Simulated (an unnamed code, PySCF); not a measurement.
AlF, charge +1, doublet, at a GFN2-xTB geometry (such geometries of metal compounds can be far from the true shape) (a state made from the parent by changing its charge; the spin is typed, not shown lowest), atoms displaced at random by about 0.03 Å a coordinate. Base run: PBE/def2-TZVP, gradient (PySCF).

PySCF was given this input:
```python
from pyscf import gto, scf, dft

mol = gto.Mole()
mol.atom = '''
    Al    0.029504    0.012950   -0.596853
    F    -0.011099   -0.022978    0.923988
'''
mol.basis = 'def2-tzvp'
mol.charge = 1
mol.spin = 1
mol.verbose = 3
mol.build()

mf = dft.UKS(mol)
mf.xc = 'pbe'
mf.kernel()
g = mf.nuc_grad_method()
grad = g.kernel()
```

Programs used: unnamed code, PySCF; a row that names a program was run with it.

The coordinate followed is z of atom 2.

Each row names what was changed in the base input (with any setting that the change needs).

| change | dE/dx (Eh/bohr) | net force (Eh/bohr) |
|---|---|---|
| base | -0.085074 | 0.000011 |
| grids.level = 1; grid_response = on | -0.085188 | 0.000000 |
| grids.level = 5; grid_response = on | -0.085066 | 0.000000 |
| conv_tol = 1e-11 | -0.085074 | 0.000011 |
| finite difference step (bohr) = 0.2; conv_tol = 1e-11 | -0.096525 | - |
| grids.level = 0; grid_response = off | -0.076963 | 0.006332 |
| code = unnamed | -0.085054 | 0.000000 |
| conv_tol = 1e-6 | -0.085071 | 0.000011 |
| density fitting = on | -0.085074 | 0.000011 |
| finite difference step (bohr) = 1e-4; conv_tol = 1e-11 | -0.085064 | - |
| grid_response = on | -0.085064 | 0.000000 |
| grids.level = 1; grid_response = off | -0.085197 | 0.000260 |

The net force is zero for an exact gradient.

Open shells are given as the SCF converged; they aren't shown to be the lowest states, and a large step between rows can be another state.
